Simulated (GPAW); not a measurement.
GPAW 25.7.0, DFT, PBE, plane waves, PAW datasets of gpaw-data 1.0.1: diamond-structure Si, atoms displaced (Si64), 64 atoms. Basis and mesh were picked for this test and aren't claimed converged.

cell: 10.86, 10.86, 10.86 Å; 90, 90, 90°
distance to the nearest atom: 2.25 to 2.37 Å
task: scf
mode.name: pw
mode.ecut: 350 eV
xc: PBE
k mesh: 1×1×1
kpts.gamma: true
occupations.name: fermi-dirac
occupations.width: 0.001 eV
convergence.density (electrons an electron): 1e-05
maxiter: 150
parallel.kpt: 1
parallel.band: 1
parallel.domain: 32
parallel.sl_auto: true
parallel.augment_grids: false
mixer.backend: pulay (default)
mixer.method: separate (default)
mixer.beta: 0.05 (default)
mixer.nmaxold: 5 (default)
mixer.weight: 50 (default)
convergence.eigenstates (eV² an electron): 4e-08 (default)
convergence.energy (eV an electron): 0.0005 (default)
k-points after symmetry (base settings): 1
bands (base settings): 158
electrons (base settings): 256
plane waves (base settings): 19093
coarse grid (base settings): 48*48*48
symmetry operations (base settings): 1

It runs on a single node (Intel Xeon 6 (Granite Rapids), 96 cores on 1 socket, 2 hardware threads a core, 3 L3 cache groups, 3 NUMA nodes).

Each time is the median wall time of two to five repeats, run one at a time on the otherwise empty machine; start-up is included. Unless noted, each process is bound to its own block of adjacent cores. The times hold for this build (conda-forge: Open MPI, OpenMP, OpenBLAS, FFTW, ScaLAPACK, ELPA). Scratch files lie in a memory file system.

All on 32 ranks. Base settings, kept where nothing else is said: eigensolver.name = dav (default), eigensolver.niter = 2 (default) (eigensolver.blocksize, basis not set). The settings tried:
- eigensolver.niter = 1
- basis = dzp
- eigensolver.name = rmm-diis, eigensolver.niter = 3 (default), eigensolver.blocksize = 1
- the base settings
- basis = sz(dzp)
- eigensolver.name = rmm-diis, eigensolver.niter = 1
- eigensolver.niter = 4
- eigensolver.name = rmm-diis, eigensolver.niter = 3 (default), eigensolver.blocksize = 32
- eigensolver.name = rmm-diis, eigensolver.niter = 5
- eigensolver.name = rmm-diis, eigensolver.niter = 3 (default)

Problem. Which of them ends in the fewest SCF iterations, and which in the least time?

Solution. Fewest SCF iterations, with those close behind: eigensolver.niter = 4 (23); eigensolver.name = rmm-diis, eigensolver.niter = 5 (25); basis = dzp (25). Shortest time: eigensolver.name = rmm-diis, eigensolver.niter = 3 (default), eigensolver.blocksize = 32, 9.7 s; level within 8 % or the scatter of repeats: basis = dzp; eigensolver.name = rmm-diis, eigensolver.niter = 3 (default); the base settings; basis = sz(dzp); eigensolver.niter = 1. All converged.

| setting | SCF iterations | wall time |
|---|---|---|
| eigensolver.name = rmm-diis, eigensolver.niter = 3 (default), eigensolver.blocksize = 32 | 27 | 9.7 s |
| eigensolver.name = rmm-diis, eigensolver.niter = 3 (default) | 27 | 9.7 s |
| basis = dzp | 25 | 9.8 s |
| eigensolver.niter = 1 | 35 | 10 s |
| basis = sz(dzp) | 29 | 10 s |
| the base settings | 29 | 10 s |
| eigensolver.name = rmm-diis, eigensolver.niter = 1 | 38 | 11 s |
| eigensolver.name = rmm-diis, eigensolver.niter = 5 | 25 | 11 s |
| eigensolver.niter = 4 | 23 | 11 s |
| eigensolver.name = rmm-diis, eigensolver.niter = 3 (default), eigensolver.blocksize = 1 | 27 | 39 s |

2 planned settings were not run, for want of time.
